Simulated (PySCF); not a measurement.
Gas-phase reaction: 2 Ti(NH₂)₄ + 4 Cl₂ → 2 TiCl₄.NH₃ + 2 H₂ + 3 N₂H₂

Computed with PySCF (xtb for GFN2) and rigid-rotor harmonic-oscillator thermochemistry at 1 bar. † marks an energy on the PBE0/def2-TZVP geometry and frequencies; other levels use their own. MP2 and CCSD(T) freeze the core. 6-31G* has spherical d functions here. All species are closed-shell singlets. B3LYP is the form with VWN-RPA correlation. Adducts (TiCl₄.NH₃) have no counterpoise correction, and HF, PBE, BLYP, B3LYP and PBE0 lack dispersion. Ti(NH₂)₄, TiCl₄.NH₃: computed as isolated molecules; such fragments, hydroxides, amides, oligomers or adducts are transient or little studied in the gas. MP2 isn't extrapolated to the basis-set limit; its ΔH°(298 K) is -866.6 kJ in def2-SVP and -674.6 kJ in def2-TZVPP. CCSD(T) isn't extrapolated to the basis-set limit. The harmonic model lacks anharmonicity and excited electronic states, which grow with temperature; levels with a mode under 35 cm⁻¹ are left out. Soft modes under 120 cm⁻¹ make the harmonic entropy rough for TiCl₄.NH₃. Warning, large T1 diagnostic: Ti(NH₂)₄, TiCl₄.NH₃ (CCSD(T)/def2-SVP†). Warning, point group unlike the PBE0 one: Ti(NH₂)₄ (GFN2-xTB).

```tsv
level	ΔE electronic, kJ	ΔH°(298 K), kJ	ΔS°(298 K), J/K	ΔG°(1600 K), kJ
B3LYP/6-31G*	-681	-690	67	-751
CCSD(T)/def2-SVP†	-825	-837	71	-904
GFN2-xTB	-706	-710	-11	-638
HF/def2-TZVP†	-626	-637	71	-705
MP2/def2-SVP†	-855	-867	71	-934
PBE/def2-SVP	-702	-713	60	-761
PBE0/def2-TZVP	-560	-571	71	-639
r2SCAN/def2-TZVP†	-627	-638	71	-706
ωB97M-V/def2-TZVP†	-576	-588	71	-656
```
ΔH° is lowest at MP2/def2-SVP† and highest at PBE0/def2-TZVP. No reference value is set beside these.
